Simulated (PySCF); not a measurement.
Gas-phase reaction: SnH2 + 2 Br2 → SnBr4 + H2

Method: PySCF energies (xtb for GFN2) plus ideal-gas RRHO corrections (1 bar). † marks an energy on the PBE0/def2-TZVP geometry and frequencies; other levels use their own. All species are closed-shell singlets. B3LYP is the form with VWN-RPA correlation. Sn: scalar-relativistic def2 core potential, no spin-orbit coupling. Br: all electrons, no relativistic terms. SnH2: computed as isolated molecules; such fragments, hydroxides, amides, oligomers or adducts are transient or little studied in the gas. The harmonic model lacks anharmonicity and excited electronic states, which grow with temperature; levels with a mode under 35 cm⁻¹ are left out. Soft modes under 120 cm⁻¹ make the harmonic entropy rough for SnBr4.

ΔH° and ΔS° at 298 K: B3LYP/def2-TZVP† -575 kJ, -175 J/K; BLYP/def2-TZVP† -543 kJ, -175 J/K; GFN2-xTB -381 kJ, -157 J/K; M06-2X/def2-TZVP† -667 kJ, -175 J/K.

Q: With the heat capacities included, give log10 K (1 bar) at 500, 800, 1000, 1600, 1800 K from B3LYP/def2-TZVP†, BLYP/def2-TZVP†, GFN2-xTB, M06-2X/def2-TZVP†.

A: 
```
T (K)  B3LYP/def2-TZVP†  BLYP/def2-TZVP†  GFN2-xTB  M06-2X/def2-TZVP†
-----  ----------------  ---------------  --------  -----------------
500                51.1             47.8      31.8               60.7
800                28.8             26.8      17.1               34.9
1000               21.5             19.8      12.2               26.3
1600               10.5              9.5       5.0               13.5
1800                8.5              7.6       3.7               11.2
```
